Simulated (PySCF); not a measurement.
cyanogen (C₂N₂), singlet, geometry from GFN2-xTB; MP2/def2-SV(P) (PySCF).

The PySCF input:
```python
from pyscf import gto, scf, mp

mol = gto.Mole()
mol.atom = '''
    N    -0.000000   -0.000000   -1.835109
    C    -0.000000   -0.000000   -0.689099
    C     0.000000    0.000000    0.689099
    N     0.000000    0.000000    1.835109
'''
mol.basis = 'def2-sv(p)'
mol.charge = 0
mol.spin = 0
mol.verbose = 4
mol.build()

mf = scf.RHF(mol)
mf.kernel()

pt = mp.MP2(mf, frozen=4)
pt.kernel()
print('E(MP2) = %.10f' % pt.e_tot)
mf.analyze()
```

Output, abridged:

```
PySCF version 2.14.0

[INPUT] verbose = 4
[INPUT] num. atoms = 4
[INPUT] num. electrons = 26
[INPUT] charge = 0
[INPUT] spin (= nelec alpha-beta = 2S) = 0
[INPUT] symmetry False subgroup None
[INPUT] Mole.unit = angstrom
[INPUT] Symbol           X                Y                Z      unit          X                Y                Z       unit  Magmom
[INPUT]  1 N      0.000000000000   0.000000000000  -1.835109000000 AA    0.000000000000   0.000000000000  -3.467853418724 Bohr   0.0
[INPUT]  2 C      0.000000000000   0.000000000000  -0.689099000000 AA    0.000000000000   0.000000000000  -1.302208382712 Bohr   0.0
[INPUT]  3 C      0.000000000000   0.000000000000   0.689099000000 AA    0.000000000000   0.000000000000   1.302208382712 Bohr   0.0
[INPUT]  4 N      0.000000000000   0.000000000000   1.835109000000 AA    0.000000000000   0.000000000000   3.467853418724 Bohr   0.0

nuclear repulsion = 77.2849163188434
number of shells = 24
number of NR pGTOs = 96
number of NR cGTOs = 56
basis = def2-sv(p)
ecp = {}

******** <class 'pyscf.scf.hf.RHF'> ********
method = RHF
initial guess = minao
damping factor = 0
level_shift factor = 0
DIIS = <class 'pyscf.scf.diis.CDIIS'>
diis_start_cycle = 1
diis_space = 8
diis_damp = 0
SCF conv_tol = 1e-09
SCF conv_tol_grad = None
SCF max_cycles = 50
direct_scf = True
direct_scf_tol = 1e-13
Set gradient conv threshold to 3.16228e-05
Initial guess from minao.
init E= -185.095947023952
  HOMO = -0.368698680013459  LUMO = -0.0103399527635626  gap/eV = 9.75144
cycle= 1 E= -184.311916584912  delta_E= 0.784  |g|= 0.659  |ddm|= 2.54
  HOMO = -0.536004020443099  LUMO = 0.00998961942378414  gap/eV = 14.85724
cycle= 2 E= -184.35318741462  delta_E= -0.0413  |g|= 0.638  |ddm|= 0.896
  HOMO = -0.516426896466341  LUMO = 0.0442259106322215  gap/eV = 15.25614
cycle= 3 E= -184.438356387337  delta_E= -0.0852  |g|= 0.0653  |ddm|= 0.531
  HOMO = -0.497907563304501  LUMO = 0.0666376008936069  gap/eV = 15.36206
cycle= 4 E= -184.440190048975  delta_E= -0.00183  |g|= 0.0224  |ddm|= 0.195
  HOMO = -0.502912504667036  LUMO = 0.0634905940608291  gap/eV = 15.41261
cycle= 5 E= -184.440395410016  delta_E= -0.000205  |g|= 0.00444  |ddm|= 0.0835
  HOMO = -0.502369695722058  LUMO = 0.0636723316154438  gap/eV = 15.40279
cycle= 6 E= -184.440402918163  delta_E= -7.51e-06  |g|= 0.000913  |ddm|= 0.0178
  HOMO = -0.502380266788679  LUMO = 0.0637264396374368  gap/eV = 15.40455
cycle= 7 E= -184.440403149112  delta_E= -2.31e-07  |g|= 7.44e-05  |ddm|= 0.00125
  HOMO = -0.502363926817664  LUMO = 0.0637241307758006  gap/eV = 15.40404
cycle= 8 E= -184.440403151599  delta_E= -2.49e-09  |g|= 1.13e-05  |ddm|= 0.000206
  HOMO = -0.502364414220395  LUMO = 0.0637219972840617  gap/eV = 15.40400
cycle= 9 E= -184.44040315166  delta_E= -6.15e-11  |g|= 1.3e-06  |ddm|= 4.2e-05
  HOMO = -0.502364437528156  LUMO = 0.0637220173665618  gap/eV = 15.40400
Extra cycle  E= -184.440403151661  delta_E= -3.98e-13  |g|= 4.54e-07  |ddm|= 8.51e-06
converged SCF energy = -184.440403151661

******** <class 'pyscf.mp.mp2.RMP2'> ********
nocc = 9, nmo = 52
frozen orbitals 4
E(RMP2) = -184.994418341073  E_corr = -0.554015189412649
E(SCS-RMP2) = -184.975606389961  E_corr = -0.53520323830035
E_corr(same-spin) = -0.149555756532494
E_corr(oppo-spin) = -0.404459432880155
E(MP2) = -184.9944183411
**** SCF Summaries ****
Total Energy =                        -184.440403151660803
Nuclear Repulsion Energy =              77.284916318843443
One-electron Energy =                 -401.376186896412889
Two-electron Energy =                  139.650867425908643
Two-electron Coulomb Energy =          163.036338151775141
DFT Exchange-Correlation Energy =      -23.385470725866497
HOMO-LUMO gap [eV] =                    15.403997044833492
**** MO energy ****
MO #1   energy= -15.6542612878904  occ= 2
MO #2   energy= -15.6541878287226  occ= 2
MO #3   energy= -11.3577088827018  occ= 2
MO #4   energy= -11.3566677579625  occ= 2
MO #5   energy= -1.29476696900271  occ= 2
MO #6   energy= -1.27038270049281  occ= 2
MO #7   energy= -0.978011058164152 occ= 2
MO #8   energy= -0.632823253298454 occ= 2
MO #9   energy= -0.621502835493275 occ= 2
MO #10  energy= -0.606092251647645 occ= 2
MO #11  energy= -0.606092251647645 occ= 2
MO #12  energy= -0.502364437528163 occ= 2
MO #13  energy= -0.502364437528156 occ= 2
MO #14  energy= 0.0637220173665618 occ= 0
MO #15  energy= 0.0637220173665645 occ= 0
MO #16  energy= 0.237758032269744  occ= 0
MO #17  energy= 0.282880848326463  occ= 0
MO #18  energy= 0.336745078571726  occ= 0
MO #19  energy= 0.336745078571738  occ= 0
MO #20  energy= 0.575204480329713  occ= 0
MO #21  energy= 0.615284199871066  occ= 0
 ** Mulliken pop on meta-lowdin orthogonal AOs  **
 ** Mulliken pop  **
 ** Mulliken atomic charges  **
charge of    0N =     -0.11308
charge of    1C =      0.11308
charge of    2C =      0.11308
charge of    3N =     -0.11308
Dipole moment(X, Y, Z, Debye):  0.00000,  0.00000,  0.00000
```
